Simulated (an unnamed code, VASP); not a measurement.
# Sn2Se3S (1T-SnSSe under 1T-SnSe2, AA') in two plane-wave programs, part 2 of 2

Wanted: the spread between two codes on one cell, functional and k mesh. Of the first pair: The structure shown is the start of the unnamed-code relaxation below; VASP solves that cell, so the two are compared at the walk's first step.

VASP 6.6.1 and the unnamed code.

So far: Starting point; the unnamed code: relaxation, PBE with D3(BJ); VASP: single point, PBE with D3(BJ), start cell, pair 1.

## Step 3: VASP: single point, PBE with D3(BJ), start cell, pair 1 (continued)

Level of this step: PBE with D3(BJ); plane waves and PAW (Se, Sn_d, S) (VASP).

Numbers of over 12 decimals in the logs are rounded to 6 here.

OUTCAR, selected parts (step 3):

```text
ion  position               nearest neighbor table
   1  0.667  0.333  0.421-   4 2.49   4 2.49   4 2.49
   2  0.667  0.333  0.533-   5 2.45   5 2.45   5 2.45
   3  0.000  0.000  0.579-   5 2.45   5 2.45   5 2.45
   4  0.000  0.000  0.446-   6 2.38   6 2.38   6 2.38   1 2.49   1 2.49   1 2.49
   5  0.333  0.667  0.556-   3 2.45   3 2.45   3 2.45   2 2.45   2 2.45   2 2.45
   6  0.333  0.667  0.466-   4 2.38   4 2.38   4 2.38

  LATTYP: Found a hexagonal cell.
 ALAT       =     3.8275000000
 C/A-ratio  =    11.8637126061

 Subroutine GETGRP returns: Found  6 space group operations
 (whereof  6 operations were pure point group operations)

The static configuration has the point symmetry C_3v.

 Found     19 irreducible k-points:

   k-points           NKPTS =     19   k-points in BZ     NKDIM =     19   number of bands    NBANDS=     32

   dimension x,y,z NGX =    28 NGY =   28 NGZ =  300
   dimension x,y,z NGXF=    56 NGYF=   56 NGZF=  600

   ENCUT  =  400.0 eV  29.40 Ry    5.42 a.u.   6.24  6.24 74.05*2*pi/ulx,y,z

   NELECT =      52.0000    total number of electrons

 k-points in reciprocal lattice and weights: Automatic mesh
   0.00000000  0.00000000  0.00000000       0.007
   0.08333333  0.00000000  0.00000000       0.042
   0.16666667  0.00000000  0.00000000       0.042
   0.25000000  0.00000000  0.00000000       0.042
   0.33333333  0.00000000  0.00000000       0.042
   0.41666667  0.00000000  0.00000000       0.042
   0.50000000  0.00000000  0.00000000       0.021
   0.08333333  0.08333333  0.00000000       0.042
   0.16666667  0.08333333  0.00000000       0.083
[...]
0.33333333  0.25000000  0.00000000       0.083
   0.33333333  0.33333333  0.00000000       0.014

 dipolmoment           0.000000      0.000000     -0.008741 electrons x Angstroem

 average (electrostatic) potential at core
       1 -60.6985       2 -60.9165       3 -60.8678       4-110.2115       5-110.3127
       6 -94.2586

 E-fermi :  -2.5705

 k-point     1 :       0.0000    0.0000    0.0000
  band No.  band energies     occupation
    ...
     22      -4.9792      2.00000
     23      -4.7930      2.00000
     24      -4.7930      2.00000
     25      -4.5799      2.00000
     26      -3.6756      2.00000
     27      -2.2489      0.00321
     28      -2.0446      0.00005
     29      -0.4408      0.00000
     30      -0.2026      0.00000
     31       1.0385      0.00000
    ...

 k-point     2 :       0.0833    0.0000    0.0000
  band No.  band energies     occupation
    ...
     22      -4.9997      2.00000
     23      -4.5346      2.00000
     24      -4.4851      2.00000
     25      -4.0230      2.00000
     26      -3.3162      2.00000
     27      -1.7200      0.00000
     28      -1.5843      0.00000
     29      -0.2930      0.00000
     30      -0.0308      0.00000
     31       0.9778      0.00000
    ...

 k-point     3 :       0.1667    0.0000    0.0000
  band No.  band energies     occupation
    ...
     22      -5.1555      2.00000
     23      -4.1381      2.00000
     24      -4.0178      2.00000
     25      -3.6368      2.00000
     26      -3.0964      1.99995
     27      -1.1102      0.00000
     28      -0.8936      0.00000
     29       0.0207      0.00000
     30       0.2239      0.00000
     31       1.4350      0.00000
    ...

 Edisp (eV)   -1.97721

  Total      28.74643    28.74643    21.06410     0.00000     0.00000     0.00000
  in kB      79.94618    79.94616    58.58099     0.00000     0.00000     0.00000
  external pressure =       72.82 kB  Pullay stress =        0.00 kB

  energy-cutoff  :      400.00
  volume of cell :      576.10
      direct lattice vectors                 reciprocal lattice vectors
     3.827500000  0.000000000  0.000000000     0.261267146  0.150842667  0.000000000
    -1.913750000  3.314712000  0.000000000     0.000000000  0.301685335  0.000000000
     0.000000000  0.000000000 45.408360000     0.000000000  0.000000000  0.022022376

 POSITION                                       TOTAL-FORCE (eV/Angst)
 -----------------------------------------------------------------------------------
      1.91375      1.10490     19.10000         0.000000     -0.000000     -4.653145
      1.91375      1.10490     24.19787         0.000000     -0.000000     -5.733423
      0.00000      0.00000     26.30836        -0.000000      0.000000      5.679733
      0.00000      0.00000     20.25344        -0.000000     -0.000000      0.150869
     -0.00000      2.20981     25.25312        -0.000000     -0.000000     -0.022696
     -0.00000      2.20981     21.14787         0.000000     -0.000000      4.578661
 -----------------------------------------------------------------------------------
    total drift:                                0.000000      0.000001      0.001568

  FREE ENERGIE OF THE ION-ELECTRON SYSTEM (eV)
  ---------------------------------------------------
  free  energy   TOTEN  =       -20.6464861379 eV

  energy  without entropy=      -20.6464646238  energy(sigma->0) =      -20.64647538

 vacuum level on the upper side and lower side of the slab         2.620         2.745

 total charge
# of ion       s       p       d       tot
------------------------------------------
    1        1.477   2.488   0.049   4.014
    2        1.480   2.522   0.060   4.062
    3        1.479   2.526   0.058   4.063
    4        1.036   1.285  10.272  12.593
    5        1.056   1.362  10.292  12.711
    6        1.360   2.478   0.000   3.838
--------------------------------------------------
tot          7.889  12.661  20.731  41.282

[... 3 further parts left out ...]
```

## Step 4: Side by side

Known differences besides the potentials themselves: the unnamed code cuts the interaction across the vacuum, VASP repeats the sheet with a dipole correction (LDIPOL); the data sets hold 82 valence electrons in the unnamed code (on its default PAW (the set named soft_2) files) and 52 in VASP; the cutoff is 420 eV in the unnamed code and 400 eV in VASP. Total energies have different zeros and are not compared.

Forces (eV/Å; atoms numbered as in POSCAR):

```
atom       unnamed x, y, z          VASP x, y, z
 Se1  0.000, 0.000, -4.637  0.000, 0.000, -4.653
 Se2  0.000, 0.000, -5.712  0.000, 0.000, -5.733
 Se3   0.000, 0.000, 5.659   0.000, 0.000, 5.680
 Sn4   0.000, 0.000, 0.132   0.000, 0.000, 0.151
 Sn5  0.000, 0.000, -0.024  0.000, 0.000, -0.023
  S6   0.000, 0.000, 4.582   0.000, 0.000, 4.579
```

The forces differ by 9.1 meV/Å r.m.s., which is 0.4 % of the r.m.s. force of 2.447 eV/Å (both taken over all components). Where the cell holds vacuum, a pressure given here is an average over it and none of the material.

## Step 5: unnamed code: relaxation, PBE with D3(BJ)

This run makes the geometry at which the two programs are then compared.

The structure compared here is the end of the unnamed-code relaxation.

This is the run of step 2 again, met here at its other cell.

## Step 6: VASP: single point, PBE with D3(BJ), relaxed cell, pair 2

The same cell, functional, mesh and smearing now go to VASP, with its own data sets.

INCAR

```
SYSTEM = Sn2Se3S
PREC = Accurate
ENCUT = 400
EDIFF = 1E-06
NELM = 120
ISMEAR = -1
SIGMA = 0.05
LREAL = .FALSE.
ALGO = Normal
GGA = PE
IVDW = 12
NBANDS = 32
LORBIT = 11
LWAVE = .FALSE.
LCHARG = .FALSE.
ISIF = 2
LDIPOL = .TRUE.
IDIPOL = 3
DIPOL = 0.5 0.5 0.5
LVHAR = .TRUE.
LASPH = .TRUE.
GGA_COMPAT = .FALSE.
EFERMI = MIDGAP
NELMDL = -8
KPAR = 2
```

POSCAR

```
Sn2Se3S
1.0
    3.7920484264      0.0000000000      0.0000000000
   -1.8960242132      3.2840102696      0.0000000000
    0.0000000000      0.0000000000     45.4083600638
Se Sn S
3 2 1
Direct
    0.6666666667      0.3333333333      0.4011279545
    0.6666666667      0.3333333333      0.5294805399
    0.0000000000      0.0000000000      0.6003698238
    0.0000000000      0.0000000000      0.4364680578
    0.3333333333      0.6666666667      0.5649448386
    0.3333333333      0.6666666667      0.4683923698
```

KPOINTS

```
Automatic mesh
0
Gamma
12 12 1
0 0 0
```

PAW data sets: Se, Sn_d and S (PBE family, release 64).

The run is started by

```
$ mpirun -np 2 vasp_std
```

Log:

```text
[... set-up lines as in an earlier step ...]
 entering main loop
       N       E                     dE             d eps       ncg     rms          rms(c)
DAV:   1     0.375361088623E+03    0.37536E+03   -0.19374E+04  1552   0.107E+03
DAV:   2     0.241791590899E+02   -0.35118E+03   -0.34584E+03  1624   0.259E+02
DAV:   3    -0.229268599566E+02   -0.47106E+02   -0.46554E+02  1440   0.115E+02
DAV:   4    -0.248720577547E+02   -0.19452E+01   -0.19358E+01  1624   0.273E+01
[...]
DAV:  25    -0.242770291774E+02   -0.25929E-05   -0.35487E-08   992   0.642E-04    0.159E-04
DAV:  26    -0.242770301929E+02   -0.10155E-05   -0.22753E-08   952   0.450E-04    0.130E-04
DAV:  27    -0.242770307217E+02   -0.52880E-06   -0.58461E-09   904   0.307E-04
   1 F= -.26069537E+02 E0= -.26069450E+02  d E =-.175256E-03
```

OUTCAR, selected parts (step 6):

```text
 Edisp (eV)   -1.79251

  Total      -0.03914    -0.03914     0.01878     0.00000     0.00000    -0.00000
  in kB      -0.11089    -0.11089     0.05320     0.00000     0.00000    -0.00000
  external pressure =       -0.06 kB  Pullay stress =        0.00 kB

 POSITION                                       TOTAL-FORCE (eV/Angst)
 -----------------------------------------------------------------------------------
      1.89602      1.09467     18.21456        -0.000000      0.000000     -0.011702
      1.89602      1.09467     24.04284         0.000000     -0.000000     -0.014800
      0.00000      0.00000     27.26181         0.000000     -0.000000      0.015276
      0.00000      0.00000     19.81930        -0.000000     -0.000000      0.011804
     -0.00000      2.18934     25.65322        -0.000000      0.000000      0.000994
     -0.00000      2.18934     21.26893         0.000000     -0.000000     -0.001571
 -----------------------------------------------------------------------------------
    total drift:                                0.000000      0.000000      0.001240

  FREE ENERGIE OF THE ION-ELECTRON SYSTEM (eV)
  ---------------------------------------------------
  free  energy   TOTEN  =       -26.0695374083 eV

  energy  without entropy=      -26.0693621526  energy(sigma->0) =      -26.06944978

[... 1 part as in an earlier step ...]

[... 2 further parts left out ...]
[key lines of the parts left out:]
E-fermi :  -2.7906
```

## Step 7: Comparison

What differs besides the data sets and the points named for the pairs above, as far as they apply: the data sets hold 82 valence electrons in the unnamed code (on its default PAW (the set named soft_2) files) and 52 in VASP. Total energies have different zeros and are not compared.

The two programs side by side:

```
              quantity  unnamed  VASP  difference
gap on the k mesh (eV)   0.593  0.597      -0.003
```

The largest component of a force difference here is 15 meV/Å. A gap on the mesh is an upper bound, since the band edges may lie between its points. Where the cell holds vacuum, a pressure given here is an average over it and none of the material.

## Step 8: Outcome

```yaml
r_m_s_force_difference_single_point_pbe_with_d3_bj_start_cell_pair_1: 0.37 % of the r.m.s. force
difference_in_gap_on_the_k_mesh_single_point_pbe_with_d3_bj_relaxed_cell_pair_2: -0.0035 eV
r_m_s_force_difference_single_point_pbe_with_d3_bj_relaxed_cell_pair_2: 6.3 meV/Å
```

**Reading.** The r.m.s. force difference is 6.3 meV/Å (single point, PBE with D3(BJ), relaxed cell, pair 2), within the 12 meV/Å picked in this series as the mark of a large difference. The data sets hold unlike numbers of valence electrons (82 in the unnamed code and 52 in VASP), so part of the differences may come from the potentials. How closely two codes agree says nothing of how well the functional describes the real material.

[Lines on the potential files, build, host, timing and source positions are cut from VASP's logs without a mark.]

[Logs are printed without paths, hosts, clocks, repeated set-up lines and the standing remarks that a program may print on its own settings, such as how far it seeks lower states.]

[Hosts, paths, dates, database ids (printed as entryN), source tags and the programs' standing remarks are cut or masked in the printed files.]

[VASP runs that did not converge can be left out without a line of their own.]
